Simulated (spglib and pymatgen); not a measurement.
```cif
data_KSe16Ti12
_chemical_formula_sum 'K1 Ti12 Se16'
_space_group_name_H-M_alt 'P-1'
_space_group_IT_number 2
_space_group_name_Hall '-P 1'
_cell_length_a 7.19935
_cell_length_b 9.90629
_cell_length_c 10.54025
_cell_angle_alpha 61.982
_cell_angle_beta 70.033
_cell_angle_gamma 89.996
loop_
_space_group_symop_operation_xyz
  'x, y, z'
  '-x, -y, -z'
loop_
_atom_site_label
_atom_site_type_symbol
_atom_site_symmetry_multiplicity
_atom_site_Wyckoff_symbol
_atom_site_fract_x
_atom_site_fract_y
_atom_site_fract_z
_atom_site_occupancy
K1 K 1 a 0.00000 0.00000 0.00000 1
Ti1 Ti 2 i 0.30940 0.35730 0.13350 1
Ti2 Ti 2 i 0.80760 0.35750 0.13310 1
Ti3 Ti 2 i 0.11900 0.13270 0.50890 1
Ti4 Ti 2 i 0.62210 0.13370 0.50960 1
Ti5 Ti 2 i 0.19860 0.50950 0.35660 1
Ti6 Ti 2 i 0.30570 0.49120 0.64160 1
Se1 Se 2 i 0.72180 0.04780 0.30530 1
Se2 Se 2 i 0.22310 0.04800 0.30340 1
Se3 Se 2 i 0.44940 0.69650 0.35130 1
Se4 Se 2 i 0.05100 0.30530 0.64670 1
Se5 Se 2 i 0.14990 0.35300 0.95200 1
Se6 Se 2 i 0.35150 0.64820 0.04780 1
Se7 Se 2 i 0.45840 0.33240 0.33390 1
Se8 Se 2 i 0.04130 0.66610 0.66710 1
```

Decompose the zone-centre vibrations into irreducible representations and say which are IR or Raman active.

Point group -1, 29 atoms in the primitive cell, 87 modes. Γ = 42Ag + 45Au. Acoustic: 3Au. IR active: 42Au. Raman active: 42Ag. Silent: none. (Labels as in phonopy's character tables, standard setting.)

Coordinates from mp-1224082 of the Materials Project (computed, not measured). By spglib and pymatgen, symprec 0.01 Å.
